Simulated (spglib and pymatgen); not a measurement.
# Zn3(SnPt)2 structure problem

Space group P6₃/mmc (No. 194); a = b = 4.3400 Å, c = 15.6104 Å, α = β = 90.00°, γ = 120.00°

| atom | site | symmetry | x | y | z |
|---|---|---|---|---|---|
| Zn | 4e | 3m. | 0.0000 | 0.0000 | 0.1690 |
| Zn | 2d | -6m2 | 0.6667 | 0.3333 | 0.2500 |
| Sn | 4f | 3m. | 0.3333 | 0.6667 | 0.0728 |
| Pt | 2a | -3m. | 0.0000 | 0.0000 | 0.0000 |
| Pt | 2c | -6m2 | 0.3333 | 0.6667 | 0.2500 |

List the spots of the zero-order Laue zone for the beam along [010].

one of each Friedel pair, out to 0.52 1/Å (kinematic intensities, thin crystal, no double diffraction; above 0.5 % of the strongest):

```
hkl     g (1/Å)  d (Å)  I (%)
------  -------  -----  -----
004       0.256  3.903     41
100       0.266  3.759    2.2
101       0.274  3.654     18
1 0 -1    0.274  3.654     18
102       0.295  3.386    6.7
1 0 -2    0.295  3.386    6.7
103       0.328  3.047     14
1 0 -3    0.328  3.047     14
006       0.384  2.602     12
105       0.416  2.402     23
1 0 -5    0.416  2.402     23
106       0.467  2.139    100
1 0 -6    0.467  2.139    100
008       0.512  1.951    2.0
107       0.521  1.918    2.0
1 0 -7    0.521  1.918    2.0
```

The structure is the DFT-relaxed one (GGA, GGA+U or r2SCAN) of Materials Project entry mp-1207463. By spglib and pymatgen, symprec 0.01 Å.
